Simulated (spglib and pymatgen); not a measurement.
Sm2Co3Ge5: one structure

Sm$_{2}$Co$_{3}$Ge$_{5}$: monoclinic, a = 11.2207 Å, b = 11.8373 Å, c = 5.8117 Å, α = 90.00°, β = 120.08°, γ = 90.00°.

Task: Compute d for (121) and (-1 -1 2) and their interplanar angle.

Result: d(121) = 3.175 Å, d(-1 -1 2) = 2.723 Å, angle between normals 56.1°; both lie in the zone [5 -3 1].

Task: Give the spacings of the planes (320) and (-2 2 3) and the angle between them.

Result: d(320) = 2.840 Å, d(-2 2 3) = 1.815 Å, angle between normals 72.8°; both lie in the zone [6 -9 10].

Task: Compute d for (0 -1 3) and (-1 0 2) and their interplanar angle.

Result: d(0 -1 3) = 1.660 Å, d(-1 0 2) = 2.798 Å, angle between normals 16.5°; both lie in the zone [-2 -3 -1].

Structure: Materials Project mp-1190439, relaxed with DFT. (spglib and pymatgen; tolerance 0.01 Å.)
